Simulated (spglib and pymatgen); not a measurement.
BaTeW₂O₉ structure problem

```cif
data_Ba2O18Te2W4
_chemical_formula_sum 'Ba2 Te2 W4 O18'
_space_group_name_H-M_alt 'P21'
_space_group_IT_number 4
_space_group_name_Hall 'P 2yb'
_cell_length_a 5.61085
_cell_length_b 7.60675
_cell_length_c 9.06799
_cell_angle_alpha 90.000
_cell_angle_beta 90.024
_cell_angle_gamma 90.000
loop_
_atom_site_label
_atom_site_type_symbol
_atom_site_symmetry_multiplicity
_atom_site_Wyckoff_symbol
_atom_site_fract_x
_atom_site_fract_y
_atom_site_fract_z
_atom_site_occupancy
Ba1 Ba 2 a 0.24180 0.10800 0.43960 1
Te1 Te 2 a 0.62840 0.86290 0.10040 1
W1 W 2 a 0.75910 0.30230 0.17640 1
W2 W 2 a 0.21910 0.61890 0.25490 1
O1 O 2 a 0.70730 0.32910 0.37110 1
O2 O 2 a 0.00230 0.15000 0.17150 1
O3 O 2 a 0.52850 0.08410 0.17850 1
O4 O 2 a 0.22460 0.47580 0.41210 1
O5 O 2 a 0.44100 0.44140 0.12220 1
O6 O 2 a 0.04460 0.00850 0.85670 1
O7 O 2 a 0.02850 0.79050 0.32550 1
O8 O 2 a 0.30330 0.77830 0.05580 1
O9 O 2 a 0.48130 0.24170 0.70520 1
```

### Question
With the formal charges Ba +2, Te +4, W +6, O -2, give the electrostatic site potentials and the Ewald energy per formula unit.

### Answer
Ewald energy -676.03 eV per BaTeW2O9 (-65227 kJ/mol). Potentials: Ba (2a) -24.13 V, Te (2a) -36.46 V, W (2a at 0.759, 0.302, 0.176) -57.40 V, W (2a at 0.219, 0.619, 0.255) -58.56 V, O (2a at 0.707, 0.329, 0.371) 21.50 V, O (2a at 0.002, 0.150, 0.172) 24.82 V, O (2a at 0.528, 0.084, 0.178) 25.03 V, O (2a at 0.225, 0.476, 0.412) 20.86 V, O (2a at 0.441, 0.441, 0.122) 30.60 V, O (2a at 0.045, 0.009, 0.857) 32.22 V, O (2a at 0.028, 0.790, 0.326) 21.50 V, O (2a at 0.303, 0.778, 0.056) 30.93 V, O (2a at 0.481, 0.242, 0.705) 23.64 V (zero of potential: the cell average). This is the point-charge term alone, without repulsion, polarisation or covalency.

The structure is the DFT-relaxed one (GGA, GGA+U or r2SCAN) of Materials Project entry mp-18311. Worked out with spglib and pymatgen to 0.01 Å.
